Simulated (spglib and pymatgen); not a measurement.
**Cs2KPbF6: one structure**

The cell below is in an arbitrary setting: basis, origin, orientation and order of atoms are not standard.

```
Cs2KPbF6
1.0
    3.41475    -3.76838     4.63103
   -0.88652     4.95580     4.68634
   -9.74039     6.06322    -3.20705
Cs F K Pb
2 6 1 1
Direct
  0.83112   0.91902   0.07761
  0.33112   0.41902   0.07761
  0.31462   0.90252   0.57761
  0.38062   0.90252   0.11061
  0.78162   0.43552   0.04461
  0.84762   0.90252   0.57761
  0.84762   0.43552   0.57761
  0.31462   0.43552   0.57761
  0.58112   0.16902   0.57761
  0.08112   0.66902   0.57761
```

Task: Determine the space group and list the independent atoms.

Result: Cubic, point group m-3m, Pearson symbol cF40; the primitive cell holds 10 atoms. Sites, in one of the equivalent choices of origin:

Space group Fm-3m (No. 225); a = 9.7270 Å, b = 9.7270 Å, c = 9.7270 Å, α = 90.00°, β = 90.00°, γ = 90.00°

```
atom  site  symmetry       x       y       z
----  ----  --------  ------  ------  ------
K       4b      m-3m  0.5000  0.5000  0.5000
Cs      8c      -43m  0.2500  0.2500  0.2500
Pb      4a      m-3m  0.0000  0.0000  0.0000
F      24e      4m.m  0.0000  0.0000  0.2335
```

Structure: Materials Project mp-989585, relaxed with DFT. By spglib and pymatgen, symprec 0.01 Å.
